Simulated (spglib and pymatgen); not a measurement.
Space group Pmmn, origin choice 1 (No. 59); a = 3.6222 Å, b = 11.4892 Å, c = 4.7274 Å, α = β = γ = 90.00°

| atom | site | symmetry | x | y | z |
|---|---|---|---|---|---|
| Li | 2b | mm2 | 0.5000 | 0.0000 | 0.2152 |
| V | 4e | m.. | 0.0000 | 0.1507 | 0.6075 |
| O | 4e | m.. | 0.5000 | 0.3689 | 0.0486 |
| O | 2a | mm2 | 0.0000 | 0.0000 | 0.4681 |
| O | 4e | m.. | 0.0000 | 0.3228 | 0.5244 |

**Question.** Compute the powder pattern for Cu Kα radiation (λ = 1.54184 Å).

**Answer.** Simulated powder pattern, Cu Kα, λ = 1.54184 Å (kinematic, ideal powder, no thermal factors, no anomalous dispersion; the 30 strongest lines at most, above 1 %, up to 2θ = 90°):

```tsv
2θ (°)	I/Imax (%)	hkl
15.42	19	(020)
18.77	100	(001)
20.31	19	(011)
24.38	8.4	(021)
25.79	61	(110)
30.03	33	(031)
31.11	37	(101)
31.14	29	(040)
32.09	7.7	(111)
34.07	27	(130)
38.07	13	(002)
44.59	14	(141)
45.07	11	(032)
45.84	12	(102)
47.48	16	(060)
50.39	22	(200)
51.49	12	(061)
54.24	9.1	(201)
56.46	9.7	(142)
57.86	6.2	(161)
59.78	7.6	(231)
60.43	6.8	(240)
62.08	11	(170)
63.88	6.7	(033)+(241)
64.49	7.5	(103)
68.13	5.9	(162)
69.53	6.9	(133)
71.73	7.3	(260)
73.34	9.0	(143)
74.91	6.5	(261)
```

The structure is the DFT-relaxed one (GGA, GGA+U or r2SCAN) of Materials Project entry mp-18934. By spglib and pymatgen, symprec 0.01 Å.
